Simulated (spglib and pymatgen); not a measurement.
# Nb9VO25 structure problem

A powder of Nb9VO25 is tetragonal.

Simulated powder pattern, Mo Kα, λ = 0.71073 Å (kinematic, ideal powder, no thermal factors, no anomalous dispersion; the 18 strongest lines at most, above 1 %, up to 2θ = 45°):

```
2θ (°)  I/Imax (%)
------  ----------
8.09            27
10.89           48
11.46          100
12.04           21
14.06           42
14.97           20
16.23           20
16.65          9.2
17.43           10
19.57           25
21.26           18
23.33           23
24.21           20
24.46           12
25.54           18
26.06           14
29.05           17
32.16           15
```

**Question.** Assign Miller indices and find the cell.

**Answer.** Centring I, a = b = 15.924 Å, c = 3.853 Å, α = β = γ = 90.00°. Lines: 8.09° (130)+(310), 10.89° (101), 11.46° (240)+(420), 12.04° (121)+(211), 14.06° (231)+(321), 14.97° (141)+(411), 16.23° (620)+(260), 16.65° (501)+(431), 17.43° (521)+(251), 19.57° (370)+(730), 21.26° (002), 23.33° (471)+(181), 24.21° (242)+(422), 24.46° (381)+(831), 25.54° (901), 26.06° (761)+(291), 29.05° (372)+(732), 32.16° (11 4 1)+(4 11 1). The structure behind the pattern has space group I-4 (No. 82); the lines alone need not fix it.

Structure: Materials Project mp-774246, relaxed with DFT. By spglib and pymatgen, symprec 0.01 Å.
